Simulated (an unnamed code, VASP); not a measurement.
# Cross-check of NaTlCl2 between VASP and the unnamed code, part 2 of 2

Aim: how closely do two programs agree when they are given the same cell, functional and k mesh? The cell is invented: other elements were put on sites of a known structure type. It may not be a known or stable phase. The cell is taken from a series of VASP runs on this material, whose earlier steps may have relaxed, scaled or displaced it; both programs get it as it stands.

VASP 6.6.1 and the unnamed code.

So far: Set-up; the unnamed code: relaxation of cell and atoms, BLYP with D4; VASP: relaxation of cell and atoms, BLYP with D4.

## 3. VASP: relaxation of cell and atoms, BLYP with D4 (continued)

Level of this step: BLYP with D4; plane waves and PAW (Na_pv, Tl_d, Cl); invented cell (VASP).

Numbers of over 12 decimals in the logs are rounded to 6 here.

Parts of OUTCAR (step 3):

```text
ion  position               nearest neighbor table
   1  0.000  0.000  0.000-
   2  0.500  0.500  0.500-   4 3.30   3 3.30   4 3.30   4 3.30   3 3.30   3 3.30
   3  0.733  0.733  0.733-   2 3.30   2 3.30   2 3.30
   4  0.267  0.267  0.267-   2 3.30   2 3.30   2 3.30

  LATTYP: Found a trigonal (rhomboedric) cell.
 ALAT       =     7.7206843587
 COS(alpha) =     0.8482766252

 Subroutine GETGRP returns: Found 12 space group operations
 (whereof 12 operations were pure point group operations)

The static configuration has the point symmetry D_3d.

 Found     44 irreducible k-points:

   k-points           NKPTS =     44   k-points in BZ     NKDIM =     44   number of bands    NBANDS=     23

   dimension x,y,z NGX =    50 NGY =   50 NGZ =   50
   dimension x,y,z NGXF=   100 NGYF=  100 NGZF=  100

   ENCUT  =  400.0 eV  29.40 Ry    5.42 a.u.  12.59 12.59 12.59*2*pi/ulx,y,z

   NELECT =      34.0000    total number of electrons

 k-points in reciprocal lattice and weights: Automatic mesh
   0.00000000  0.00000000  0.00000000       0.003
   0.14285714  0.00000000 -0.00000000       0.017
   0.28571429  0.00000000 -0.00000000       0.017
   0.42857143  0.00000000 -0.00000000       0.017
   0.14285714  0.14285714 -0.00000000       0.017
   0.28571429  0.14285714 -0.00000000       0.035
   0.42857143  0.14285714 -0.00000000       0.035
  -0.42857143  0.14285714  0.00000000       0.035
  -0.28571429  0.14285714  0.00000000       0.035
[...]
0.42857143  0.42857143  0.42857143       0.006
  -0.42857143  0.42857143  0.42857143       0.017

 average (electrostatic) potential at core
       1 -46.6262       2 -87.4293       3 -92.4209       4 -92.4209

 E-fermi :   1.1221

 k-point     1 :       0.0000    0.0000    0.0000
  band No.  band energies     occupation
    ...
     13      -0.2048      2.00000
     14      -0.1861      2.00000
     15      -0.1861      2.00000
     16      -0.0343      2.00000
     17      -0.0343      2.00000
     18       5.1764      0.00000
     19       7.2399      0.00000
     20       7.4077      0.00000
     21       7.4077      0.00000
     22      10.3703      0.00000
    ...

 k-point     2 :       0.1429    0.0000   -0.0000
  band No.  band energies     occupation
    ...
     13      -0.6012      2.00000
     14      -0.2360      2.00000
     15      -0.1082      2.00000
     16      -0.0793      2.00000
     17       0.3534      2.00000
     18       5.4247      0.00000
     19       6.1805      0.00000
     20       7.2505      0.00000
     21       7.8221      0.00000
     22      10.0910      0.00000
    ...

 k-point     3 :       0.2857    0.0000   -0.0000
  band No.  band energies     occupation
    ...
     13      -1.0691      2.00000
     14      -0.3355      2.00000
     15      -0.2034      2.00000
     16      -0.1872      2.00000
     17       0.4773      2.00000
     18       4.9454      0.00000
     19       5.8620      0.00000
     20       6.9105      0.00000
     21       8.1847      0.00000
     22       9.3151      0.00000
    ...

  DFT-D4 for vdW energy calculation

  Edisp (eV):   -1.55111

  Total       0.01993     0.01993     0.02561     0.00000    -0.00000     0.00000
  in kB       0.27856     0.27856     0.35791     0.00000    -0.00000     0.00000
  external pressure =        0.31 kB  Pullay stress =        0.00 kB

  energy-cutoff  :      400.00
  volume of cell :      114.65
      direct lattice vectors                 reciprocal lattice vectors
     2.120547519  1.224298675  7.360459909     0.235788161  0.136132358  0.045287025
    -2.120547519  1.224298675  7.360459909    -0.235788161  0.136132358  0.045287025
    -0.000000000 -2.448597362  7.360459909     0.000000000 -0.272264717  0.045287025

 POSITION                                       TOTAL-FORCE (eV/Angst)
 -----------------------------------------------------------------------------------
      0.00000      0.00000      0.00000        -0.000000      0.000000      0.000000
     -0.00000     -0.00000     11.04069         0.000000      0.000000      0.000000
     -0.00000     -0.00000     16.19370         0.000000      0.000000     -0.004695
     -0.00000     -0.00000      5.88768        -0.000000     -0.000000      0.004695
 -----------------------------------------------------------------------------------
    total drift:                                0.000000      0.000000      0.000000

  FREE ENERGIE OF THE ION-ELECTRON SYSTEM (eV)
  ---------------------------------------------------
  free  energy   TOTEN  =       -13.4092293919 eV

  energy  without entropy=      -13.4092293919  energy(sigma->0) =      -13.40922939

 reached required accuracy - stopping structural energy minimisation

 total charge
# of ion       s       p       d       tot
------------------------------------------
    1        0.040   5.974   0.000   6.014
    2        1.319   0.112   9.665  11.096
    3        1.609   3.535   0.000   5.145
    4        1.609   3.535   0.000   5.145
--------------------------------------------------
tot          4.579  13.157   9.665  27.401

[... 3 further parts left out ...]
```

## 4. Differences

Known differences besides the potentials themselves: both relaxations stop at a tolerance, which leaves soft axes loose, and VASP keeps its plane-wave basis; the data sets hold 36 valence electrons in the unnamed code (default PAW (the set named soft_2) files) and 34 in VASP; the cutoff is 420 eV in the unnamed code and 400 eV in VASP; the unnamed code makes its cores anew for this functional, VASP keeps those of its PBE data sets; VASP leaves aspherical gradient terms in its spheres out (LASPH is not set), the unnamed code keeps them; VASP's log shows a relativistic correction to its local exchange, the unnamed code's none; the unnamed code adds a Pulay correction to the stress that steers its cell, VASP none. Total energies have different zeros and are not compared.

Both answers:

| quantity | unnamed code | VASP | difference |
| --- | --- | --- | --- |
| volume (Å³) | 115.21 | 114.65 | +0.49 % |
| edge a after relaxation, in the typed setting (Å) | 7.757 | 7.757 | +0.00 % |

The walks stopped with 0.02 GPa left in the unnamed code and 0.03 GPa in VASP; each walk ends within a tolerance, so the volume difference is uncertain by about these residues over the bulk modulus, most in soft cells.

## 5. Results

```json
{"difference in volume (relaxation of cell and atoms, BLYP with D4)": "0.49 %"}
```

The difference in volume is 0.49 % (relaxation of cell and atoms, BLYP with D4), within the 1.2 % picked in this series as the mark of a large difference, as far as the stopping tolerances let one tell. Such differences can come from data sets, numerical settings and the points named under the comparisons, not from the functional's error against experiment.

[Lines on the potential files, build, host, timing and source positions are cut from VASP's logs without a mark.]

[Logs are printed without paths, hosts, clocks, repeated set-up lines and the standing remarks that a program may print on its own settings, such as how far it seeks lower states.]

[Hosts, paths, dates, database ids (printed as entryN), source tags and the programs' standing remarks are cut or masked in the printed files.]
